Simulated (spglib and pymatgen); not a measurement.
Space group P6₃/mmc (No. 194); a = 2.940 Å, b = 2.940 Å, c = 12.214 Å, α = 90.00°, β = 90.00°, γ = 120.00°

```csv
atom,site,symmetry,x,y,z
Cr,4f,3m.,0.6667,0.3333,0.0800
Ga,2c,-6m2,0.3333,0.6667,0.2500
N,2a,-3m.,0.0000,0.0000,0.0000
```

### Question
Decompose the zone-centre vibrations into irreducible representations and say which are IR or Raman active.

### Answer
Point group 6/mmm, 8 atoms in the primitive cell, 24 modes. Γ = A1g + 2B1g + E1g + 2E2g + 3A2u + 2B2u + 3E1u + 2E2u. Acoustic: A2u + E1u. IR active: 2A2u + 2E1u. Raman active: A1g + E1g + 2E2g. Silent: 2B1g + 2B2u + 2E2u. (Labels as in phonopy's character tables, standard setting.)

The structure is the DFT-relaxed one (GGA, GGA+U or r2SCAN) of Materials Project entry mp-10371. Worked out with spglib and pymatgen to 0.01 Å.
